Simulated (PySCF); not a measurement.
Gas-phase reaction: 2 GaH2Cl + Cl2 → 2 GaHCl2 + 2 H

Energies from PySCF, thermal terms from the rigid-rotor harmonic-oscillator model, ideal gas at 1 bar. † marks an energy on the PBE0/def2-TZVP geometry and frequencies; other levels use their own. 6-31G* has spherical d functions here. Open shells (unrestricted): H (multiplicity 2); the rest are closed-shell singlets. B3LYP is the form with VWN-RPA correlation. Ga: all electrons, no relativistic terms. GaH2Cl, GaHCl2: computed as isolated molecules; such fragments, hydroxides, amides, oligomers or adducts are transient or little studied in the gas. The harmonic model lacks anharmonicity and excited electronic states, which grow with temperature; levels with a mode under 35 cm⁻¹ are left out.

ΔH° and ΔS° at 298 K: B3LYP/6-31G* 49 kJ, 78 J/K; BLYP/def2-TZVP† 71 kJ, 78 J/K; HF/def2-TZVP† -82 kJ, 78 J/K; PBE0/def2-QZVP† 34 kJ, 78 J/K; PBE0/def2-TZVP 29 kJ, 78 J/K.

Question: With the heat capacities included, give log10 K (1 bar) at 500, 800, 1600, 2000, 2500 K from B3LYP/6-31G*, BLYP/def2-TZVP†, HF/def2-TZVP†, PBE0/def2-QZVP†, PBE0/def2-TZVP.

Answer: 
```
T (K)  B3LYP/6-31G*  BLYP/def2-TZVP†  HF/def2-TZVP†  PBE0/def2-QZVP†  PBE0/def2-TZVP
-----  ------------  ---------------  -------------  ---------------  --------------
500            -0.9             -3.2           12.8              0.7             1.2
800             1.4             -0.1            9.9              2.3             2.7
1600            3.5              2.8            7.8              4.0             4.1
2000            3.9              3.4            7.4              4.3             4.5
2500            4.3              3.9            7.1              4.6             4.7
```
